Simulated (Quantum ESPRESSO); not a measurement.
```xyz
10
Lattice="0.0000 5.7008 5.7008 5.7008 0.0000 5.7008 5.7008 5.7008 0.0000" Properties=species:S:1:pos:R:3 pbc="T T T"
Rb     8.5512     8.5512     8.5512
Rb     2.8504     2.8504     2.8504
Rb     5.7008     5.7008     5.7008
Sb     0.0000     0.0000     0.0000
Cl     2.6388     5.7008     5.7008
Cl     8.7628     5.7008     5.7008
Cl     5.7008     2.6388     5.7008
Cl     5.7008     8.7628     5.7008
Cl     5.7008     5.7008     2.6388
Cl     5.7008     5.7008     8.7628
```
The cell comes from the Materials Project (a computed structure). It is Rb3SbCl6 in Fm-3m; whether this form has been observed was not checked. Stability against distortions was not tested.

A lattice sum over point charges, one formal value an element (Rb +1, Sb +3, Cl -1), with no Sternheimer factor, costs far less than a self-consistent run. Taken along the main axis of each site's self-consistent tensor, it gives:

```tsv
site	V along that axis, point charges (a.u.)
Cl (atoms 5, 6, 7, 8, 9, 10)	0.042
```

Q: How do the values of PBE PAW (JTH datasets; density from pw.x of a modified build of Quantum ESPRESSO, gradients reconstructed from it by a script) compare?

A: 
| site | Vzz, PAW (a.u.) | PAW over point charges |
|---|---|---|
| Cl | 0.910 | 22 |
  Cores are frozen. Against all-electron runs on small test molecules, this scheme's |Vzz| missed by −3 to −9 % on Cl.
